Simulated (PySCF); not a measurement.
Gas-phase reaction: 2 C3H4 (allene) + 2 CH2FCF3 = 2 C2F4 + 3 C2H4

Energies from PySCF, thermal terms from the rigid-rotor harmonic-oscillator model, ideal gas at 1 bar. † marks an energy on the PBE0/def2-TZVP geometry and frequencies; other levels use their own. MP2 and CCSD(T) freeze the core. 6-31G* has spherical d functions here. All species are closed-shell singlets. MP2 isn't extrapolated to the basis-set limit. CCSD(T) isn't extrapolated to the basis-set limit.

| level | ΔH°(298 K), kJ |
|---|---|
| CCSD(T)/def2-SVP† | 253 |
| HF/6-31G* | [?] |
| HF/def2-TZVP† | 260 |
| M06-2X/def2-TZVP† | [?] |
| MP2/def2-SVP† | [?] |
| PBE/def2-SVP | 229 |
| PBE0/def2-QZVP† | 246 |
| PBE0/def2-TZVP | [?] |
| LDA/def2-TZVP† | 266 |
| ωB97M-V/def2-TZVP† | 255 |

Q: What belongs in the gaps?

A: 
- HF/6-31G*, ΔH°(298 K), kJ: 284
- M06-2X/def2-TZVP†, ΔH°(298 K), kJ: 263
- MP2/def2-SVP†, ΔH°(298 K), kJ: 268
- PBE0/def2-TZVP, ΔH°(298 K), kJ: 248
